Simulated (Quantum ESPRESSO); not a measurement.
The steps of a band-structure calculation for Pd3Fe (Pm-3m, 4 atoms in the cell) with Quantum ESPRESSO.

Level of theory: PBE, GBRV 1.5 ultrasoft (PBE) pseudopotentials (plane waves; Quantum ESPRESSO).

Step 1 (scf):

```fortran
&CONTROL
    calculation = 'scf'
    prefix = 'run'
    outdir = './tmp/'
    pseudo_dir = './'
    tprnfor = .true.
    tstress = .true.
/
&SYSTEM
    ibrav = 1
    celldm(1) = 7.38457726
    nat = 4
    ntyp = 2
    ecutwfc = 50
    ecutrho = 400
    occupations = 'smearing'
    smearing = 'marzari-vanderbilt'
    degauss = 0.019992
    nspin = 2
    starting_magnetization(1) = 0.188
/
&ELECTRONS
    conv_thr = 1.0d-9
    mixing_beta = 0.4
/
ATOMIC_SPECIES
Fe    55.8450  fe_pbe_v1.5.uspp.F.UPF
Pd   106.4200  pd_pbe_v1.4.uspp.F.UPF
ATOMIC_POSITIONS {crystal}
Fe    0.00000000    0.00000000    0.00000000
Pd    0.00000000    0.50000000    0.50000000
Pd    0.50000000    0.00000000    0.50000000
Pd    0.50000000    0.50000000    0.00000000
K_POINTS {automatic}
7 7 7  0 0 0
```

Step 2 (bands):

```fortran
&CONTROL
    calculation = 'bands'
    prefix = 'run'
    outdir = './tmp/'
    pseudo_dir = './'
    verbosity = 'high'
/
&SYSTEM
    ibrav = 1
    celldm(1) = 7.38457726
    nat = 4
    ntyp = 2
    ecutwfc = 50
    ecutrho = 400
    occupations = 'smearing'
    smearing = 'marzari-vanderbilt'
    degauss = 0.019992
    nbnd = 40
    nspin = 2
    starting_magnetization(1) = 0.188
/
&ELECTRONS
    conv_thr = 1.0d-9
    startingwfc = 'random'
    diago_thr_init = 1.0d-6
    diagonalization = 'cg'
/
ATOMIC_SPECIES
Fe    55.8450  fe_pbe_v1.5.uspp.F.UPF
Pd   106.4200  pd_pbe_v1.4.uspp.F.UPF
ATOMIC_POSITIONS {crystal}
Fe    0.00000000    0.00000000    0.00000000
Pd    0.00000000    0.50000000    0.50000000
Pd    0.50000000    0.00000000    0.50000000
Pd    0.50000000    0.50000000    0.00000000
K_POINTS {crystal_b}
8
  0.00000000   0.00000000   0.00000000   8  ! G
  0.00000000   0.50000000   0.00000000   8  ! X
  0.50000000   0.50000000   0.00000000  11  ! M
  0.00000000   0.00000000   0.00000000  14  ! G
  0.50000000   0.50000000   0.50000000  11  ! R
  0.00000000   0.50000000   0.00000000   1  ! X
  0.50000000   0.50000000   0.00000000   8  ! M
  0.50000000   0.50000000   0.50000000   1  ! R
```

Step 3 (bands.x):

```fortran
&BANDS
    prefix = 'run'
    outdir = './tmp/'
    filband = 'bands.dat'
    lsym = .false.
/
```

Output of bands (abridged):

```
     Atomic positions and unit cell read from directory:
     ./tmp/run.save/
     G-vector sticks info
     --------------------
     sticks:   dense  smooth     PW     G-vecs:    dense   smooth      PW
     Sum        1741     869    261                54435    19309    3239

     bravais-lattice index     =            1
     lattice parameter (alat)  =       7.3846  a.u.
     unit-cell volume          =     402.6956 (a.u.)^3
   [... lines left out ...]
     atomic species   magnetization
   [... lines left out ...]
   -32.6839 -32.6838 -32.5547 -32.5533 -32.5532   9.9659  11.9291  12.0287
    12.0370  12.3039  12.3085  12.3097  14.1375  14.1734  14.1734  15.1487
    15.1755  16.2640  16.2644  16.3298  16.5552  16.5795  17.0345  17.3167
    17.3168  17.4251  19.8064  20.2167  20.2167  26.6628  26.8023  27.0463

   [... 60 blocks of this kind left out ...]

 ------ SPIN DOWN ----------

          k = 0.0000 0.0000 0.0000 (  2469 PWs)   bands (ev):

   -68.3230 -34.4388 -34.4388 -34.4388 -32.4978 -32.4978 -32.4978 -32.3577
   -32.3577 -32.3577 -32.2268 -32.2268 -32.2268  10.0330  12.0507  12.7122
    12.7123  12.8240  12.8240  12.8240  15.1751  15.1751  15.1751  16.5432
    16.5432  17.3405  17.7598  17.7599  17.7599  18.3731  18.3732  18.5391
    18.5391  18.5391  20.1568  20.1568  20.1568  27.2408  27.2408  27.4000

          k = 0.0000 0.0625 0.0000 (  2421 PWs)   bands (ev):

   -68.3230 -34.4387 -34.4387 -34.4387 -32.4963 -32.4960 -32.4958 -32.3582
   -32.3580 -32.3579 -32.2295 -32.2279 -32.2279  10.0789  12.0785  12.7243
    12.7456  12.8396  12.8472  12.8472  15.1528  15.1850  15.1850  16.5141
    16.5473  17.3114  17.6321  17.6323  17.7599  18.3488  18.3586  18.4396
    18.4396  18.5388  19.9394  20.3863  20.3863  27.2425  27.3070  27.5984

   [... 60 blocks of this kind left out ...]
```

Output of bands.x (abridged):

```
     Reading xml data from directory:

     ./tmp/run.save/

     G-vector sticks info
     --------------------
     sticks:   dense  smooth     PW     G-vecs:    dense   smooth      PW
     Sum        1741     869    261                54435    19309    3239

     negative rho (up, down):  1.170E-01 1.150E-01
     Reading collected, re-writing distributed wavefunctions
     high-symmetry point:  0.0000 0.0000 0.0000   x coordinate   0.0000
     high-symmetry point:  0.0000 0.5000 0.0000   x coordinate   0.5000
     high-symmetry point:  0.5000 0.5000 0.0000   x coordinate   1.0000
     high-symmetry point:  0.0000 0.0000 0.0000   x coordinate   1.7071
     high-symmetry point:  0.5000 0.5000 0.5000   x coordinate   2.5731
     high-symmetry point:  0.0000 0.5000 0.0000   x coordinate   3.2802
     high-symmetry point:  0.5000 0.5000 0.0000   x coordinate   3.2802
     high-symmetry point:  0.5000 0.5000 0.5000   x coordinate   3.7802

     Plottable bands (eV) written to file bands.dat.gnu
     Bands written to file bands.dat

   JOB DONE.
```

The starting cell has typed, rounded lattice constants, without a prior relaxation at this level. Its lattice was rescaled by a random factor within 2.5 % of one. The magnetic order is the one reached from the typed start; others were not searched systematically.
